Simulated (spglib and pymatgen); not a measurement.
Ba2Ru7O18: triclinic, a = 6.7814 Å, b = 7.1624 Å, c = 7.5366 Å, α = 93.33°, β = 93.84°, γ = 115.86°.

### Question
Give the spacings of the planes (210) and (123) and the angle between them.

### Answer
d(210) = 2.368 Å, d(123) = 1.648 Å, angle between normals 45.6°; both lie in the zone [1 -2 1].

### Question
Give the spacings of the planes (311) and (-2 3 3) and the angle between them.

### Answer
d(311) = 1.639 Å, d(-2 3 3) = 1.664 Å, angle between normals 78.8°; both lie in the zone [0 -1 1].

### Question
Compute d for (-2 3 2) and (3 3 -2) and their interplanar angle.

### Answer
d(-2 3 2) = 1.929 Å, d(3 3 -2) = 1.206 Å, angle between normals 84.5°; both lie in the zone [-12 2 -15].

Structure: Materials Project mp-559442, relaxed with DFT. Analysis: spglib and pymatgen, 0.01 Å.
